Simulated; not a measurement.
**CsLi2Cl3 (Immm):O_Cl, thermodynamic levels from a 72-atom cell**

Wanted: the transition levels of a substitutional impurity in CsLi2Cl3 (Immm), from a cell of 72 host atoms with 1 Cl taken out and 1 O put in.

Main program and level: unnamed code; place-levels on PBEsol runs: charge-transition levels and formation energies with image-charge correction and potential alignment at the atomic sites.

Report form: the programs' logs are mostly left out.

### Step 1. The starting structure

The cell holds 72 atoms: 12 Cs, 24 Li, 35 Cl and 1 O. Its edges and angles: a = 13.503 Å, b = 11.191 Å, c = 12.249 Å, α = 90.0°, β = 90.0°, γ = 66.3°. It derives from CsLi2Cl3 (space group Immm). Nearest the centre at fractional (0.250, 0.750, 0.500): O24 at 0.00 Å, Li8 at 2.36 Å, Li12 at 2.36 Å, Cs3 at 3.41 Å, Cs25 at 3.41 Å, Cs27 at 3.41 Å, Cs1 at 3.41 Å, Cl37 at 3.79 Å.

Screening for the image-charge correction: ε∞ = (2.85, 2.89, 2.78), ε0 = (6.77, 18.28, 7.27), computed on the host (DFPT, PBEsol).

The cell's shortest repeat is 11.2 Å.

### Step 2. What was run first

Levels follow from differences of total energies between charge states, each relaxed by itself.

Each atom starts 0.05 Å or so off its site in a random direction: a symmetric start keeps its symmetry, and would miss off-centre moves and Jahn–Teller distortions. Forces are taken at one point at (¼, ¼, ¼). The cell holds 1 electron more than the neutral one, with a uniform background that keeps it neutral on the whole.

The sampling was tested on the host first: at the k-points planned (1x1x1 shifted 0.25 0.25 0.25) its energy lies 0.002 eV an atom from the dense-mesh value, under the bound of 0.02 eV set for this test; that bounds the host's error, not the defect's.

One of the inputs; charge, spin and start change from state to state.

Input file qm1.relax/input.yaml:

```yaml
crystal:
  lattice:
    - [13.50323186, 0.0, 0.0]
    - [4.50107729, 10.24634267, 0.0]
    - [0.0, 0.0, 12.24892595]
  atoms:
    - { symbol: Cs, position: [0.0, 0.0, 0.5] }
    - { symbol: Cs, position: [0.08333333, 0.25, 0.0] }
    - { symbol: Cs, position: [0.16666667, 0.5, 0.5] }
[... 1 atom line left out ...]
    - { symbol: Li, position: [0.0, 0.0, 0.80716514] }
[... 2 atom lines left out ...]
    - { symbol: Li, position: [0.25, 0.75, 0.30716514] }
[... 2 atom lines left out ...]
    - { symbol: Li, position: [0.16666667, 0.5, 0.19283486] }
    - { symbol: Li, position: [0.25, 0.75, 0.69283486] }
[... 1 atom line left out ...]
    - { symbol: Cl, position: [0.08333333, 0.75, 0.7720696] }
    - { symbol: Cl, position: [0.16666667, 0.0, 0.2720696] }
[... 2 atom lines left out ...]
    - { symbol: Cl, position: [0.08333333, 0.75, 0.2279304] }
    - { symbol: Cl, position: [0.16666667, 0.0, 0.7279304] }
[... 4 atom lines left out ...]
    - { symbol: O, position: [0.25, 0.75, 0.5] }
    - { symbol: Cs, position: [0.33333333, 0.0, 0.5] }
[... 1 atom line left out ...]
    - { symbol: Cs, position: [0.5, 0.5, 0.5] }
[... 7 atom lines left out ...]
    - { symbol: Li, position: [0.5, 0.5, 0.19283486] }
[... 1 atom line left out ...]
    - { symbol: Cl, position: [0.33333333, 0.5, 0.2720696] }
    - { symbol: Cl, position: [0.41666667, 0.75, 0.7720696] }
[... 2 atom lines left out ...]
    - { symbol: Cl, position: [0.33333333, 0.5, 0.7279304] }
    - { symbol: Cl, position: [0.41666667, 0.75, 0.2279304] }
[... 5 atom lines left out ...]
    - { symbol: Cl, position: [0.58333333, 0.75, 0.5] }
[... 23 atom lines left out ...]
    - { symbol: Cl, position: [0.91666667, 0.75, 0.5] }
  host:
    repeats: [3, 1, 1]
    atoms:
      - { symbol: Cs, position: [0.0, 0.0, 0.5] }
      - { symbol: Cs, position: [0.25, 0.25, 0.0] }
      # ... 22 more atoms of the perfect host
total_charge: -1
basis:
  ecutwfc: 420
  xc_grid: 2
hamiltonian:
  xc: pbesol
kpoints:
  mp_grid: { grid: [1, 1, 1], shift: [0.25, 0.25, 0.25] }
scf:
  occupations: { method: fixed }
  max_iter: 100
output:
  forces: true
  charged_corrections:
    epsilon: [2.85, 2.89, 2.78]
    static_epsilon: [6.77, 18.28, 7.27]
    defect_position: [0.25, 0.75, 0.5]
relax:
  f_tol: 0.02
  max_steps: 80
  random_displacement: { amplitude: 0.05, seed: 1532 }
checkpoint:
  write: "../qm1.relax.run"
  compress: false
  write_wavefunctions: true
  write_every: 100000
```

Command:

```bash
dft run input.yaml --threads 4 --pin off --max-ram 7536MiB --backend cpu --events-out ev --progress --plain --runs-dir out
```

Defect states can disperse in a cell of this size, so the energy is taken again at a 2×2×2 shifted mesh, on the relaxed structure.

The run of this state that the levels use, under PBEsol:

Input file qm1.point/input.yaml:

```yaml
crystal:
  checkpoint: "../qm1.relax.run"
  host: checkpoint
total_charge: -1
basis:
  ecutwfc: 420
  xc_grid: 2
hamiltonian:
  xc: pbesol
kpoints:
  mp_grid: { grid: [2, 2, 2], shift: [0.5, 0.5, 0.5] }
scf:
  occupations: { method: fermi_dirac, width: 0.01 }
  max_iter: 100
output:
  forces: true
  eigenvalues: true
  charged_corrections:
    epsilon: [2.85, 2.89, 2.78]
    static_epsilon: [6.77, 18.28, 7.27]
    defect_position: [0.25, 0.75, 0.5]
  eigenstates: { localisation: true }
  populations: true
  band_densities: [{ bands: [v1, v1] }, { bands: [c1, c1] }]
  write_density: true
  write_potential: true
  volumetric_format: npy
checkpoint:
  read: "../qm1.relax.run"
  write: "../qm1.point.run"
  compress: false
  write_wavefunctions: false
  write_every: 100000
```

Relaxations under PBEsol at one point at (¼, ¼, ¼); times on 4 threads of Arm Neoverse V1, shared host:

```csv
charge,moment (μB),occupations,outcome,steps,largest displacement against the far atoms (Å),time
−1,0,fixed,converged,7,0.57,2.9 min
0,1,fixed,converged,10,0.39,29 min
```

Single points under PBEsol at a 2×2×2 shifted mesh; times on 4 threads of Arm Neoverse V1, shared host:

| charge | moment (μB) | occupations | outcome | time |
| --- | --- | --- | --- | --- |
| −1 | 0 | fermi-dirac | converged | 3.3 min |
| 0 | 1 | fermi-dirac | converged | 13 min |

Distances (Å) from O24 to the nearest atoms after relaxation with PBEsol:

```
charge  moment (μB)       1.       2.       3.       4.       5.       6.
    −1            0  Li 1.79  Li 1.79  Cs 3.02  Cs 3.02  Cs 3.02  Cs 3.02
     0            1  Li 1.97  Li 1.97  Cs 3.31  Cs 3.31  Cs 3.35  Cs 3.35
```

### Step 3. place-levels, PBEsol

A charged cell interacts with its images and the background, and its potential has another zero than the host's. place-levels removes the first by a point-charge model, screened by the static dielectric constant since the ions have relaxed around the charge, and the second by comparing potentials at atoms far from the defect.

The host is a run of the defect-free crystal in the same cutoffs, grids and k-points, so that basis and sampling errors cancel in part in the differences. Its band edges come from a run of the primitive cell that searches the zone for them. The host is run in a cell of 24 atoms on a matching mesh. Chemical potentials are energies per atom of Cl (Cl2 molecule) and O (O2 molecule), run with the same functional and cutoff.

Input file levels.point.yaml:

```yaml
host:
  run: host.point.run
  levels_from: { run: edges.point.run }
states: [qm1.point.run, q0_M1.point.run]
geometry_from:
  qm1.point.run: qm1.relax.run
  q0_M1.point.run: q0_M1.relax.run
  host.point.run: host.relax.run
chemical_potentials:
  Cl:
    energy: -1060.711994
    dataset: "<sha256 of the dataset>"
  O:
    energy: -558.282649
    dataset: "<sha256 of the dataset>"
epsilon: [2.85, 2.89, 2.78]
static_epsilon: [6.77, 18.28, 7.27]
vertical:
  - { from: qm1.point.run, to: qm1.point_neutral.run }
```

Command:

```bash
dft place-levels levels.point.yaml -- --threads 4 --pin off --max-ram 7536MiB
```

Run time: 0.28 s. Hardware: 4 threads of Arm Neoverse V1, shared host.

Levels between the charges placed, in eV above the valence top:

|  | gap (eV) | (0/−1) |
| --- | --- | --- |
| PBEsol | 5.35 | 1.62 |

Corrections by state:

```csv
charge,moment (μB),image terms and alignment (eV),band filling (eV),ε used,"over the lowest of its charge, as the program ranks them, band filling apart (eV)"
0,1.0,0.000,-,-,0.000
−1,0.0,0.240,-,"principal values (6.77, 7.27, 18.28)",0.000
```

The charged structures listed were also run neutral, and place-levels reads from each pair, by the potential or the spins, how wide the charge is by which they differ; that can be the carrier of either run.

```
charge  rms radius (Å)  spread where it is widest against the cell (Å)  wide from (Å)  reading
    −1             2.7                                            1.54           1.77   narrow
```

The neutral runs of these pairs need not share the spin of the lowest neutral state, and very wide values only mean spread over the cell.

From the program's caveats on the states, each cut to its opening words:

- charge 0 (1 μB): its displacements don't fall off away from the defect: farther atoms stand 0.02 Å off the host's places
- charge −1: its displacements don't fall off away from the defect: farther atoms stand 0.037 Å off the host's places

Chemical potentials of the elements' reference phases, run alike. Formation energies (elemental references), with the Fermi level at the valence top and at the conduction bottom (gap 5.35 eV):

```
charge  at valence top (eV)  at conduction bottom (eV)  correction included (eV)
     0                 2.63                       2.63                      0.00
    −1                 4.25                      -1.10                      0.24
```

(Fermi level (eV), lowest formation energy (eV)): (0.00, 2.63), (0.49, 2.63), (0.97, 2.63), (1.46, 2.63), (1.94, 2.30), (2.43, 1.82), (2.92, 1.33), (3.41, 0.84), (3.89, 0.35), (4.38, -0.13), (4.86, -0.62), (5.35, -1.10)

### Step 4. Effect of the sampling

The relaxations' own energies give the levels at their sampling, for comparison.

Input file levels.relax_mesh.yaml:

```yaml
host:
  run: host.relax.run
  levels_from: { run: edges.relax.run }
states: [qm1.relax.run, q0_M1.relax.run]
chemical_potentials:
  Cl:
    energy: -1060.711994
    dataset: "<sha256 of the dataset>"
  O:
    energy: -558.282649
    dataset: "<sha256 of the dataset>"
```

Command:

```bash
dft place-levels levels.relax_mesh.yaml -- --threads 4 --pin off --max-ram 7536MiB
```

The job ended after 0.13 s (4 threads).

Levels between neighbouring charges, in eV above the valence top:

```csv
,gap (eV),(0/−1)
"one point at (¼, ¼, ¼)",5.35,1.63
a 2×2×2 shifted mesh,5.35,1.62
```

Going from one point at (¼, ¼, ¼) to a 2×2×2 shifted mesh moves the levels that carry no band-filling term by up to 0.01 eV and formation energies against the elements by up to 0.02 eV.

### Step 5. A changed set-up

In this try the input is made faulty on purpose, to show what that does.

Another version of the file is tried.

levels.try0.yaml is levels.point.yaml with these lines changed:

```diff
+defect_position:
+  qm1.point.run: [0.75, 0.25, 0.0]
```

Command:

```bash
dft place-levels levels.try0.yaml -- --threads 4 --pin off --max-ram 7536MiB
```

It took 0.25 s on 4 threads of Arm Neoverse V1, shared host.

The change: the charge placed away from the defect.

No levels were formed: the file was rejected.

### Step 6. What came out

| Item | Value |
| --- | --- |
| gap of the host | 5.35 eV (PBEsol) |
| level (0/minus 1) | 1.62 eV above the valence top |
| lowest of the charges placed, just above the valence top (0.02 eV) | 0 |
| lowest of the charges placed, just below the conduction bottom (0.02 eV) | −1 |
| lowest formation energy at mid-gap of the charges run, elemental references | 1.57 eV |

What this shows: Of the charges placed (−1 and 0), the lowest changes at 1.62 eV (0/−1) above the valence top, in a gap of 5.35 eV. Charges above 0 and below −1 were not placed, so these runs say nothing of levels that involve them. States placed: 0 at 1 μB; −1 at 0 μB. Other spin states or structures, where not listed, weren't placed. O is taken at its element; compounds, which aren't counted here, bound the chemical potentials and would shift these formation energies. Going from one point at (¼, ¼, ¼) to a 2×2×2 shifted mesh moves the levels that carry no band-filling term by up to 0.01 eV and formation energies against the elements by up to 0.02 eV. Limits: PBEsol makes the gap too small and tends to spread out bound carriers; where a gas molecule sets a chemical potential or the host's formation energy, its binding is uncorrected; spin–orbit coupling, which can matter with heavy atoms, is left out.

[Logs are printed without paths, hosts, clocks, repeated set-up lines and the standing remarks that a program may print on its own settings, such as how far it seeks lower states.]

[Hosts, paths, dates, database ids (printed as entryN), source tags and the programs' standing remarks are cut or masked in the printed files.]

[Where a table of states has a column of steps, it counts the stored structures, which are thinned; the runs took as many ionic steps or more.]

[A defect's name tells the site on which it was built; relaxed atoms can leave that site.]

[For some hosts the program warned that the k-mesh of the response run may be too coarse for force constants and the static dielectric constant; such warnings are not shown here.]
